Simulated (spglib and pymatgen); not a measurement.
# OsOF₅ structure problem

This cell was written in a non-standard basis with a shifted origin.

```yaml
crystal:
  lattice:
    - [9.20623, 4.91896, 8.46028]
    - [9.20623, 4.91896, 0.00000]
    - [0.00000, 4.91896, 8.46028]
  atoms:
    - { symbol: F, position: [0.67223, 0.83380, 0.94700] }
    - { symbol: F, position: [0.86961, 0.13642, 0.74962] }
    - { symbol: F, position: [0.62851, 0.14271, 0.83943] }
    - { symbol: F, position: [0.90091, 0.85696, 0.36556] }
    - { symbol: F, position: [0.51619, 0.51818, 0.75417] }
    - { symbol: F, position: [0.49003, 0.51818, 0.28033] }
    - { symbol: F, position: [0.43909, 0.81878, 0.82738] }
    - { symbol: F, position: [0.38459, 0.14978, 0.88577] }
    - { symbol: F, position: [0.42775, 0.85696, 0.33872] }
    - { symbol: F, position: [0.82158, 0.44875, 0.79616] }
    - { symbol: F, position: [0.70275, 0.83380, 0.41648] }
    - { symbol: F, position: [0.96593, 0.81878, 0.80054] }
    - { symbol: F, position: [0.12865, 0.14271, 0.83929] }
    - { symbol: F, position: [0.64127, 0.13009, 0.32667] }
    - { symbol: F, position: [0.35843, 0.14978, 0.41193] }
    - { symbol: F, position: [0.24588, 0.52445, 0.37186] }
    - { symbol: F, position: [0.32350, 0.44875, 0.79424] }
    - { symbol: F, position: [0.14113, 0.13009, 0.32681] }
    - { symbol: F, position: [0.74780, 0.52445, 0.36994] }
    - { symbol: F, position: [0.90013, 0.13642, 0.21910] }
    - { symbol: O, position: [0.04970, 0.45296, 0.41134] }
    - { symbol: O, position: [0.16902, 0.83364, 0.29202] }
    - { symbol: O, position: [0.08696, 0.45296, 0.87408] }
    - { symbol: O, position: [0.20628, 0.83364, 0.75476] }
    - { symbol: Os, position: [0.07035, 0.82934, 0.53339] }
    - { symbol: Os, position: [0.31355, 0.82934, 0.79019] }
    - { symbol: Os, position: [0.47103, 0.17186, 0.63271] }
    - { symbol: Os, position: [0.22783, 0.17186, 0.37591] }
```

Reduce this cell to its standard setting and name the space group.

Orthorhombic, point group mm2, Pearson symbol oP28; the primitive cell holds 28 atoms. Sites, in one of the equivalent choices of origin:

Space group Pna2₁ (No. 33); a = 9.206 Å, b = 4.919 Å, c = 8.460 Å, α = β = γ = 90.00°

```tsv
atom	site	symmetry	x	y	z
Os	4a	1	0.1284	0.0787	0.6655
O	4a	1	0.2686	0.4403	0.0228
F	4a	1	0.0010	0.2121	0.1795
F	4a	1	0.2631	0.4342	0.3321
F	4a	1	0.0001	0.7437	0.0297
F	4a	1	0.0134	0.2309	0.8283
F	4a	1	0.2347	0.4013	0.6810
```

Structure: Materials Project mp-555514, relaxed with DFT. Analysis: spglib and pymatgen, 0.01 Å.
